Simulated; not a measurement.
Bond stretch in NH, triplet.

Computed with: CASSCF(6,5)/aug-cc-pVDZ.

The active space was taken from AVAS on the full valence shells. The lowest solution found at each distance is kept, so the active orbitals can change their character along the curve. Natural occupation numbers of the active orbitals:

```tsv
R / Å	occupations
0.83	2.00 1.99 1.00 1.00 0.01
0.88	2.00 1.99 1.00 1.00 0.02
0.93	2.00 1.98 1.00 1.00 0.02
0.99	2.00 1.98 1.00 1.00 0.02
1.00	2.00 1.98 1.00 1.00 0.02
1.04	2.00 1.97 1.00 1.00 0.03
1.08	2.00 1.97 1.00 1.00 0.03
1.09	2.00 1.97 1.00 1.00 0.03
1.16	2.00 1.96 1.00 1.00 0.04
1.19	2.00 1.95 1.00 1.00 0.05
1.28	2.00 1.94 1.00 1.00 0.07
1.40	2.00 1.90 1.00 1.00 0.10
1.55	2.00 1.84 1.00 1.00 0.17
1.71	2.00 1.74 1.00 1.00 0.26
1.89	2.00 1.61 1.00 1.00 0.39
2.09	2.00 1.46 1.00 1.00 0.54
2.27	2.00 1.35 1.00 1.00 0.65
2.56	2.00 1.22 1.00 1.00 0.78
2.84	2.00 1.14 1.00 1.00 0.86
3.13	2.00 1.09 1.00 1.00 0.91
3.62	2.00 1.04 1.00 1.00 0.96
4.14	2.00 1.02 1.00 1.00 0.98
```
